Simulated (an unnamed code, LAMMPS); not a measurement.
# Structural relaxation of glassy 75Sc2O3-25SiO2 (mol %) (72 atoms), part 3 of 3

How does glassy 75Sc2O3-25SiO2 (mol %) (72 atoms) relax, and what do bonds, charges and levels look like afterwards?

unnamed code; Kohn-Sham DFT, PBE, PAW (set soft_2), plane waves.

The cell: 24 Sc, 4 Si and 44 O. The quench rate of 5 K/ps far exceeds what a furnace or splat quench reaches. The network of bonds at the start is that of the classical potential that made the cell. Sampling is at Γ alone, for a cell whose shortest periodic width is 10 Å.

So far, density (g/cm³): step 5 (structure statistics after relaxation) 3.41.

## (6) Single point at the relaxed geometry

The electronic structure is read at the final geometry, in a run of its own.

File input.yaml:

```yaml
crystal:
  lattice:
    - [9.73579, 0.0, 0.0]
    - [0.0, 9.73579, 0.0]
    - [0.0, 0.0, 9.73579]
  atoms:
    - { symbol: Sc, position: [0.30214, 0.6253, 0.13051] }
    - { symbol: Sc, position: [0.84086, 0.94958, 0.98473] }
    - { symbol: Sc, position: [0.83808, 0.67511, 0.43008] }
    - { symbol: Sc, position: [0.04302, 0.19721, 0.04529] }
    - { symbol: Sc, position: [0.65559, 0.36538, 0.38777] }
    - { symbol: Sc, position: [0.31502, 0.9917, 0.14597] }
    - { symbol: Sc, position: [0.00053, 0.63466, 0.98602] }
    - { symbol: Sc, position: [0.62934, 0.12848, 0.15311] }
    - { symbol: Sc, position: [0.19355, 0.5527, 0.52295] }
    - { symbol: Sc, position: [0.62659, 0.72086, 0.12214] }
    - { symbol: Sc, position: [0.35313, 0.1248, 0.82933] }
    - { symbol: Sc, position: [0.49993, 0.39743, 0.99872] }
    - { symbol: Sc, position: [0.46812, 0.38453, 0.64765] }
    - { symbol: Sc, position: [0.85657, 0.03443, 0.45604] }
    - { symbol: Sc, position: [0.81886, 0.44484, 0.71486] }
    - { symbol: Sc, position: [0.31109, 0.29269, 0.28421] }
    - { symbol: Sc, position: [0.17075, 0.4243, 0.83172] }
    - { symbol: Sc, position: [0.21405, 0.9228, 0.52896] }
    - { symbol: Sc, position: [0.81316, 0.40065, 0.06271] }
    - { symbol: Sc, position: [0.06537, 0.18304, 0.6553] }
    - { symbol: Sc, position: [0.69435, 0.17748, 0.82103] }
    - { symbol: Sc, position: [0.35854, 0.7186, 0.80598] }
    - { symbol: Sc, position: [0.99549, 0.76931, 0.69841] }
    - { symbol: Sc, position: [0.51157, 0.08767, 0.48512] }
    - { symbol: Si, position: [0.98384, 0.34459, 0.35732] }
    - { symbol: Si, position: [0.67494, 0.861, 0.6801] }
    - { symbol: Si, position: [0.45145, 0.75159, 0.36268] }
    - { symbol: Si, position: [0.04272, 0.86896, 0.23335] }
    - { symbol: O, position: [0.86141, 0.45731, 0.40359] }
    - { symbol: O, position: [0.37155, 0.34589, 0.84344] }
    - { symbol: O, position: [0.45323, 0.31257, 0.44826] }
    - { symbol: O, position: [0.93361, 0.29417, 0.20675] }
    - { symbol: O, position: [0.63782, 0.35387, 0.17354] }
    - { symbol: O, position: [0.80525, 0.6094, 0.08739] }
    - { symbol: O, position: [0.17417, 0.93042, 0.31763] }
    - { symbol: O, position: [0.13284, 0.37947, 0.63426] }
    - { symbol: O, position: [0.27197, 0.09325, 0.61666] }
    - { symbol: O, position: [0.95948, 0.81141, 0.89617] }
    - { symbol: O, position: [0.33026, 0.9548, 0.94581] }
    - { symbol: O, position: [0.69331, 0.39692, 0.87928] }
    - { symbol: O, position: [0.81641, 0.15863, 0.00238] }
    - { symbol: O, position: [0.4231, 0.88453, 0.46135] }
    - { symbol: O, position: [0.69541, 0.16372, 0.37767] }
    - { symbol: O, position: [0.61261, 0.69098, 0.34258] }
    - { symbol: O, position: [0.02448, 0.66974, 0.50176] }
    - { symbol: O, position: [0.78657, 0.74076, 0.62714] }
    - { symbol: O, position: [0.01176, 0.40872, 0.98383] }
    - { symbol: O, position: [0.00902, 0.98403, 0.11395] }
    - { symbol: O, position: [0.2065, 0.7841, 0.67879] }
    - { symbol: O, position: [0.68138, 0.9187, 0.10784] }
    - { symbol: O, position: [0.21416, 0.61221, 0.94119] }
    - { symbol: O, position: [0.73702, 0.9642, 0.80034] }
    - { symbol: O, position: [0.52802, 0.17361, 0.68629] }
    - { symbol: O, position: [0.53206, 0.79802, 0.73102] }
    - { symbol: O, position: [0.53057, 0.17498, 0.97755] }
    - { symbol: O, position: [0.86054, 0.24567, 0.70816] }
    - { symbol: O, position: [0.336, 0.63068, 0.38018] }
    - { symbol: O, position: [0.35586, 0.42985, 0.14767] }
    - { symbol: O, position: [0.97707, 0.57026, 0.77591] }
    - { symbol: O, position: [0.9008, 0.85982, 0.33041] }
    - { symbol: O, position: [0.34454, 0.5518, 0.67567] }
    - { symbol: O, position: [0.67658, 0.96264, 0.54306] }
    - { symbol: O, position: [0.21463, 0.17501, 0.1492] }
    - { symbol: O, position: [0.6536, 0.44865, 0.58577] }
    - { symbol: O, position: [0.14044, 0.1965, 0.85435] }
    - { symbol: O, position: [0.14043, 0.40907, 0.35685] }
    - { symbol: O, position: [0.98447, 0.20397, 0.45039] }
    - { symbol: O, position: [0.00428, 0.97332, 0.59411] }
    - { symbol: O, position: [0.42019, 0.79847, 0.19882] }
    - { symbol: O, position: [0.0915, 0.72147, 0.16676] }
    - { symbol: O, position: [0.4871, 0.62025, 0.00178] }
    - { symbol: O, position: [0.44914, 0.10464, 0.26462] }
kpoints:
  mp_grid: { grid: [1, 1, 1] }
hamiltonian:
  xc: pbe
scf:
  occupations: { method: fixed }
output:
  forces: true
  stress: true
  populations: true
  dos:
    method: { smearing: { sigma: 0.15 } }
    de: 0.1
    projected: { site_lists: { O: [O], Sc: [Sc], Si: [Si] } }
  eigenvalues: true
  write_density: true
  write_potential: true
  volumetric_format: npy
  elf: true
```

Run with:

```console
$ dft run input.yaml --threads 4 --pin off --max-ram 8192MiB --backend cpu --events-out ev --progress --plain --runs-dir out
```

Numbers of over 12 decimals in the logs are rounded to 6 here.

What it wrote:

```text
[...]
Crystal: 72 atoms, lattice volume = 922.813 Å³
Basis set: ecut = 420 eV, 17941 PW (Γ), exchange–correlation on 144×144×144 points (8 copies of the dense FFT grid, shifted against one another)
Bands: 344, of which v1, the nominal top of the filled ones, is band 272 counted from 1 (271 counted from 0)
Symmetry: 1 space group operations
[...]
k-points: 1
[...]
SCF iter   1: F=—  HF=-78897.762406 eV  |F-HF|=—  |Δ(HF+E_count)|=         —  Δρ=2.76e-3  dr2=8.11e-2  ethr=1.77e-3  ⟨swp⟩=4.0  Hψ=1110  notcnv=0  defer=69
[...]
SCF iter  10: F=-78897.760793 eV  HF=-78897.760793 eV  |F-HF|=1.34e-9  |Δ(HF+E_count)|=   2.19e-7  Δρ=2.25e-6  dr2=4.64e-8  ethr=1.84e-11  ⟨swp⟩=18.0  Hψ=2702  notcnv=0
SCF 1 converged in 10 iterations: F = -78897.760793 eV  dr2 = 4.64e-8
[...]
SCF converged after 10 iterations
Free energy (F): -78897.760793 eV
[...]
Internal energy: -78897.760793 eV  (E = F + TS)
E sigma→0 (E₀):  -78897.760793 eV
Fermi energy:    6.894087 eV
[...]
--- Forces (eV/Å), atoms counted from 1 ---
  atom   1  Sc     0.00128885    -0.02249754     0.01315572
  atom   2  Sc     0.01512649    -0.03714033     0.00183561
  atom   3  Sc     0.00097270    -0.00470715    -0.00165708
  atom   4  Sc     0.01000521    -0.00572764     0.01617566
  atom   5  Sc     0.00721658    -0.00790993     0.01320528
  atom   6  Sc    -0.00202093     0.00704359     0.00020501
  atom   7  Sc     0.01655753     0.01142386     0.00743765
  atom   8  Sc    -0.00807874    -0.01189674     0.03077829
  atom   9  Sc    -0.00525106     0.02026632    -0.01374109
  atom  10  Sc    -0.01578093     0.00097200     0.00530832
  atom  11  Sc    -0.02008988    -0.01520879    -0.00583000
  atom  12  Sc    -0.02039661     0.01439390     0.00149128
  atom  13  Sc     0.02814971    -0.00612904     0.02451432
  atom  14  Sc     0.00118359    -0.00926938    -0.01204896
[...]
atom  71  O      0.00548722     0.00718052    -0.00142549
  atom  72  O      0.01266235    -0.00099226    -0.01465272
  max |Σ_I F_I| component: 9.96e-5 eV/Å
--- Stress (GPa, compression-positive) ---
       -1.937558       1.180034       1.644884
        1.180033      -1.443694      -2.085870
        1.644884      -2.085870      -0.299969
  P = ⅓ Tr σ = -1.2271 GPa (-12.271 kbar)
--- Band table (eV) ---
[...]
--- Löwdin populations: 72 sites ---
  site symbol       q [e]
     0     Sc      9.7708
     1     Sc      9.8530
     2     Sc      9.7246
[...]
71      O      6.7422
  spilling = 0.004564 (of n_electrons = 544.000000)
```

Run time: 16 s. Hardware: 4 threads of Arm Neoverse V1, shared host; peak memory 1.2 GiB; 61 s of CPU time.

Read from the output:

| Item | Value |
| --- | --- |
| free energy | -78897.7608 eV |
| free energy per atom | -1095.8022 eV/atom |
| SCF cycles | 10 |
| pressure | -1.227 GPa |
| r.m.s. force component | 0.01381 eV/Å |
| longest force | 0.05208 eV/Å |
| Fermi energy | 6.894 eV |
| gap (highest filled to lowest empty level) | 3.698 eV |
| spilling of the projection | 0.004564 |

Löwdin charges by element and coordination (they lack the spilled electrons, 0.034 e an atom on average):

```
element  coordination  atoms  mean charge (e)  spread   least    most
      O           all     44           -0.748  0.0351  -0.818  -0.655
      O             2      1           -0.779       0  -0.779  -0.779
      O             3     24           -0.751   0.044  -0.818  -0.655
      O             4     18           -0.742  0.0176  -0.774  -0.705
      O             5      1           -0.762       0  -0.762  -0.762
     Sc           all     24             1.21  0.0394    1.14    1.29
     Sc             4      1             1.21       0    1.21    1.21
     Sc             5      9             1.22  0.0431    1.15    1.29
     Sc             6     12             1.20  0.0344    1.14    1.26
     Sc             7      2             1.21  0.0461    1.17    1.26
     Si           all      4             1.61  0.0147    1.59    1.63
```

States in the cell by windows of 1 eV, zero at the Fermi level; the larger projections on atomic orbitals stand beside the total:

```
from (eV)  to (eV)  total   O p  Sc d   O s
      -18      -17   12.1   0.1   0.4   9.6
      -17      -16   24.8   0.1   1.2  19.9
      -16      -15   41.0   0.1   3.1  34.8
      -15      -14    2.0   0.0   0.1   1.8
      -14       -7    0.0   0.0   0.0   0.0
       -7       -6    7.9   5.1   0.4   0.9
       -6       -5    0.1   0.1   0.0   0.0
       -5       -4   23.1  17.2   1.9   0.5
       -4       -3   37.4  29.2   5.6   0.3
       -3       -2   71.4  57.3  10.9   0.3
       -2       -1   72.5  62.0   8.2   0.3
       -1        0   48.4  44.3   2.9   0.2
        0        1    3.2   3.0   0.2   0.0
        1        3    0.0   0.0   0.0   0.0
        3        4    6.4   0.4   5.4   0.1
        4        5   58.0   4.2  50.2   0.8
```

With fixed occupations the program's Fermi level is the highest filled level; weight inside the gap is the broadening of levels at its edges.

Between -26 and -18 eV lie 52 more states.

The stored curve holds about 396 of the 544 electrons; the rest, give or take the few that broadening carries across the Fermi level, lie in deeper levels below its range.

The levels nearest the highest filled one (over half full), pooled over k-points and spins:

```
level less the highest filled one (eV)  occupation
                                -0.442           2
                                -0.381           2
                                -0.182           2
                               -0.0638           2
                               -0.0389           2
                                     0           2
                                  3.70           0
                                  3.88           0
                                  3.92           0
                                  4.02           0
                                  4.07           0
                                  4.09           0
```

ELF in the bc plane at fractional x = 0.004, with atoms of Sc and Si and O within 0.2 Å of it. It is the smooth field of the valence electrons, not physical close to the nuclei.

Ten even steps from '_' (0.01) to '@' (0.83), each cell a mean:
```
..______==**==..==@@##++@@##::##**--##++--%%%%**::____
________________--%%@@@@@@++..--##%%**--##@@@@@@##::__
______........__..==##**==..::::::::..--%%@@@@@@%%==__
______..::::..______......--##@@%%++..::**@@@@@@##--__
________..______________--%%@@%%@@%%--__::------::..__
________________________==%%@@##@@%%--==####++..______
==::__..====::__________::**@@@@@@**--%%++==%%==__--++
%%++..==%%%%++..__..::..__::++**++::::%%++==%%----%%@@
@@%%::==%%%%**..__::--::______........==%%%%++::##@@%%
%%@@--..--==::____..::::..____..==****--::::__--@@%%==
@@%%--..::----::..__________..==%%@@@@@@**::__--%%@@%%
%%==..==%%@@@@##--..________..**@@%%##@@@@==__..++%%%%
::__..##@@##%%@@**::....______==@@@@%%@@%%--____..::--
____--%%@@##%%@@##::..::..____::##@@@@%%==..__..______
____::##@@@@@@%%==....::::______::++++--....--==--..__
______--++++==--......::::..______________--****++::..
__________..::====--::::..______________..--**##++--..
....______::++##%%##==::..________..::--::::----::::::
**++::____--##@@@@%%++::________..==******++....::++**
@@@@++____::**@@@@%%==..________..++##%%%%**--::**@@@@
##@@**....--::--++--..____________::**%%##++::==%%@@**
##@@==::##%%##::__..--++++--____......--==::..--##@@**
@@%%::==%%##%%++..**@@@@@@**..--%%%%**::______..++@@@@
##==__--%%%%%%==--@@%%##@@##::####==##**..::--....--**
```
Columns run along b (9.7 Å), rows up along c (9.7 Å). Atoms in or near the plane, at fractional coordinates: Sc at (0.63, 0.99), Sc at (0.77, 0.70), Si at (0.34, 0.36), O at (0.67, 0.50), O at (0.41, 0.98), O at (0.98, 0.11), O at (0.20, 0.45), O at (0.97, 0.59).

Valence density in the bc plane at fractional x = 0.004, with atoms of Sc and Si and O within 0.2 Å of it. It is the smooth field of the valence electrons, not physical close to the nuclei.

Ten even steps from '0' (0.0 e/Å³) to '9' (6.9 e/Å³), each cell a mean:
```
000001000269410289720000000
000000000023100034211331000
000000000000000000001442000
000000000000001110000121000
000000000000003641000000000
000000000000013751013410000
000001000000001220148940000
000023100000000000048941001
310123100000000000013310135
610011000000000000000000159
310000000000000002320000035
000012200000000016841000001
000037620000000014630000000
000037520000000001100000000
000012210000000000000000000
000000000000000000000000000
000000000000000000000000000
000000001000000000000000000
000000011100000000000000000
200000011000000000000000012
720000000000000000000000138
720024200000000000000000038
200147510012100023200000012
000036410157410279610000000
```
Columns run along b (9.7 Å), rows up along c (9.7 Å). Atoms in or near the plane, at fractional coordinates: Sc at (0.63, 0.99), Sc at (0.77, 0.70), Si at (0.34, 0.36), O at (0.67, 0.50), O at (0.41, 0.98), O at (0.98, 0.11), O at (0.20, 0.45), O at (0.97, 0.59).

Mean Löwdin charges: O -0.75, Sc +1.21, Si +1.61 e (they miss 0.46 % of the electrons, so they add up to more than the cell's charge). The largest share in the top eV of filled states is O p (92 % of the projected weight), and in the lowest eV of empty states Sc d (88 % of the projected weight).

The surroundings of O54, which has 2 bonded neighbours where the commonest count for O is 3, nearest first, numbered as they follow in the input and with coordinates relative to it.

```
atom      x      y      z  distance (Å)  bonds  Löwdin charge (e)
 O54   0.00   0.00   0.00          0.00      2              -0.78
Si26   1.39   0.61  -0.50          1.60      4               1.63
Sc22  -1.69  -0.77   0.73          2.00      6               1.26
 O52   2.00   1.62   0.67          2.66      3              -0.77
 O46   2.48  -0.56  -1.01          2.73      3              -0.76
 O62   1.41   1.60  -1.83          2.81      3              -0.75
 O42  -1.06   0.84  -2.63          2.95      3              -0.77
 O61  -1.83  -2.40  -0.54          3.06      4              -0.72
```

The column of bonds counts only the pairs O-Sc within 2.76 Å, O-Si within 2.08 Å; other neighbours, such as metal atoms beside each other in a compound, aren't counted, and periodic images can show an atom twice.

## (7) A run with a doubtful setting

A doubtful change is made on purpose, to see how the program answers.

File input.yaml:

```yaml
crystal:
  lattice:
    - [9.73579, 0.0, 0.0]
    - [0.0, 9.73579, 0.0]
    - [0.0, 0.0, 9.73579]
  atoms:
    [... the 72 atom lines of step 3 ...]
kpoints:
  mp_grid: { grid: [1, 1, 1] }
hamiltonian:
  xc: pbe
scf:
  occupations: { method: fixed }
  max_iter: 50
output:
  forces: true
magnetization:
  spin_polarized: true
  initial_magnetization: 1
```

What it wrote:

```text
Error: inconsistent input (scf.occupations.method, magnetization): a σ = 0 step fill (method: fixed, or a smearing width below the step floor) with no hard lock on the total moment puts the same N_el/2 bands in each spin channel, which gives a total moment of zero, but the starting moments sum to +1.0000 μB; [...]
```

Run time: 0.06 s. Hardware: 4 threads; peak memory 0.077 GiB.

The run ended with an error.

The program's message: “Error: inconsistent input (scf.occupations.method, magnetization): a σ = 0 step fill (method: fixed, or a smearing width below the step floor) with no hard lock on the total moment puts the same N_el/ …”

The fault in the input: an impossible spin (magnetization = {"spin_polarized": true, "initial_magnetization": 1}). The fix is to take out magnetization.

## (8) Other settings

Changed here: hamiltonian.hubbard.double_counting = "amf", hamiltonian.hubbard.sites = [{"species": "Sc", "l": "d", "u_eff": 3.0}] and total_charge = -1.

This step: Kohn-Sham DFT, PBE+U, PAW (set soft_2), plane waves (unnamed code).

input.yaml, the sections that differ from step 7:

```yaml
hamiltonian:
  xc: pbe
  hubbard: { sites: [{ species: Sc, l: d, u_eff: 3.0 }], double_counting: amf }
scf:
  occupations: { method: fixed }
output:
  forces: true
  stress: true
  populations: true
  dos:
    method: { smearing: { sigma: 0.15 } }
    de: 0.1
    projected: { site_lists: { O: [O], Sc: [Sc], Si: [Si] } }
  eigenvalues: true
total_charge: -1
# crystal, kpoints: as in step 7
# magnetization: removed
```

What it wrote:

```text
Error: inconsistent input (scf.occupations.method, magnetization): a σ = 0 step fill (method: fixed, or a smearing width below the step floor) cannot realise an odd electron count (545) without a locked total moment — the per-k integer fill puts the same N_el/2 bands in each spin channel; [...]
```

It took 0.08 s on 4 threads; peak memory 0.083 GiB.

The run ended with an error.

The program's message: “Error: inconsistent input (scf.occupations.method, magnetization): a σ = 0 step fill (method: fixed, or a smearing width below the step floor) cannot realise an odd electron count (545) without a lock …”

Runs without a result: hamiltonian.hubbard.double_counting = "amf", hamiltonian.hubbard.sites = [{"species": "Sc", "l": "d", "u_eff": 3.0}] and total_charge = -1 (refused).

## (9) Summary of results

| Quantity | Value |
| --- | --- |
| energy change in the relaxation | -66.05 meV/atom |
| r.m.s. displacement | 0.208 Å |
| largest displacement | 0.733 Å |
| free energy per atom | -1095.8022 eV/atom |
| pressure | -1.227 GPa |
| r.m.s. force component | 0.01381 eV/Å |
| gap (highest filled to lowest empty level) | 3.698 eV |
| wall time of the 3 DFT runs | 90 s |

What this shows: Relaxation lowers the energy by 66.0 meV/atom and moves atoms by 0.21 Å r.m.s.; the r.m.s. force component goes from 1.0 to 0.014 eV/Å, the pressure goes from -0.87 to -1.2 GPa, and the gap from 3.26 to 3.70 eV. By the final cutoffs 1 of 148 bonded pairs parted and 4 joined. From the first step to the last the energy fell by 4.755 eV, and the largest move was 0.73 Å (O37). The O-Si bonds change most in mean length: from 1.615 Å (spread 0.067) to 1.652 Å (spread 0.024). By these cutoffs 55 % of O atoms have 3, 50 % of Sc atoms have 6 and all Si atoms have 4 bonded neighbours. The highest filled and lowest empty levels differ by 3.70 eV (at Γ alone); a semilocal functional tends to put such gaps too low. In a disordered cell it changes from sample to sample, and tail or defect levels can set it.

Caveats: The network of bonds at the start is that of the classical potential that made the cell; in DFT 1 of its 148 bonded pairs passed out of the cutoffs and 4 came within them.

[Logs are printed without paths, hosts, clocks, repeated set-up lines and the standing remarks that a program may print on its own settings, such as how far it seeks lower states.]

[Hosts, paths, dates, database ids (printed as entryN), source tags and the programs' standing remarks are cut or masked in the printed files.]
